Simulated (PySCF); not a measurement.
Gas-phase reaction: 3 H₂SiO + 4 SiH₄ + C₃H₆ (propylene) → i-Si₄H₁₀ + 3 H₃SiOCH₃

Energies from PySCF, thermal terms from the rigid-rotor harmonic-oscillator model, ideal gas at 1 bar. † marks an energy on the PBE0/def2-TZVP geometry and frequencies; other levels use their own. CCSD(T) freezes the core. 6-31G* has spherical d functions here. All species are closed-shell singlets. B3LYP is the form with VWN-RPA correlation. H₂SiO: computed as isolated molecules; such fragments, hydroxides, amides, oligomers or adducts are transient or little studied in the gas. CCSD(T) isn't extrapolated to the basis-set limit. The harmonic model lacks anharmonicity and excited electronic states, which grow with temperature; levels with a mode under 35 cm⁻¹ are left out. Internal rotation in C₃H₆ (propylene), i-Si₄H₁₀, H₃SiOCH₃ is treated as a harmonic vibration of one conformer, which makes the entropy rough. Warning, large T1 diagnostic: H₂SiO (CCSD(T)/def2-SVP†).

ΔH° and ΔS° at 298 K: B3LYP/def2-TZVP† -390 kJ, -484 J/K; CCSD(T)/def2-SVP† -456 kJ, -484 J/K; HF/6-31G* -514 kJ, -492 J/K; M06-2X/def2-TZVP† -503 kJ, -484 J/K.

### Question
With the heat capacities included, give log10 K (1 bar) at 800, 1200, 1400, 1600, 1800 K from B3LYP/def2-TZVP†, CCSD(T)/def2-SVP†, HF/6-31G*, M06-2X/def2-TZVP†.

### Answer
```
T (K)  B3LYP/def2-TZVP†  CCSD(T)/def2-SVP†  HF/6-31G*  M06-2X/def2-TZVP†
-----  ----------------  -----------------  ---------  -----------------
800                 0.8                5.1        8.4                8.2
1200               -7.0               -4.2       -2.1               -2.1
1400               -9.2               -6.7       -5.1               -5.0
1600              -10.7               -8.6       -7.2               -7.1
1800              -11.9              -10.0       -8.8               -8.6
```
